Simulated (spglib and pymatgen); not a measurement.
**Rb2ZnH4 in Pnma**

```cif
data_H16Rb8Zn4
_chemical_formula_sum 'Rb8 Zn4 H16'
_space_group_name_H-M_alt 'Pnma'
_space_group_IT_number 62
_space_group_name_Hall '-P 2ac 2n'
_cell_length_a 8.13410
_cell_length_b 6.00913
_cell_length_c 10.57420
_cell_angle_alpha 90.000
_cell_angle_beta 90.000
_cell_angle_gamma 90.000
loop_
_atom_site_label
_atom_site_type_symbol
_atom_site_symmetry_multiplicity
_atom_site_Wyckoff_symbol
_atom_site_fract_x
_atom_site_fract_y
_atom_site_fract_z
_atom_site_occupancy
Rb1 Rb 4 c 0.15967 0.25000 0.59415 1
Rb2 Rb 4 c 0.48444 0.25000 0.31413 1
Zn1 Zn 4 c 0.24039 0.25000 0.91726 1
H1 H 8 d 0.18601 0.52646 0.34722 1
H2 H 4 c 0.03871 0.25000 0.90820 1
H3 H 4 c 0.30590 0.25000 0.06520 1
```

### Question
Describe the stacking of atomic layers parallel to (010) and the surface mesh of an ideal cut.

### Answer
Surface mesh 8.134 Å × 10.574 Å, angle 90.0°, area 86.01 Å². The stacking repeats (up to a lateral shift) every 6.009 Å. Layers (atoms within 0.1 Å grouped), per mesh:

| layer | height (Å) | atoms | gap to next (Å) |
|---|---|---|---|
| 1 | 0.00 | H2 | 0.32 |
| 2 | 0.32 | H2 | 1.34 |
| 3 | 1.66 | H4 Rb4 Zn2 | 1.34 |
| 4 | 3.00 | H2 | 0.32 |
| 5 | 3.32 | H2 | 1.34 |
| 6 | 4.67 | H4 Rb4 Zn2 | 1.34 |

Coordinates from mp-697575 of the Materials Project (computed, not measured). Worked out with spglib and pymatgen to 0.01 Å.
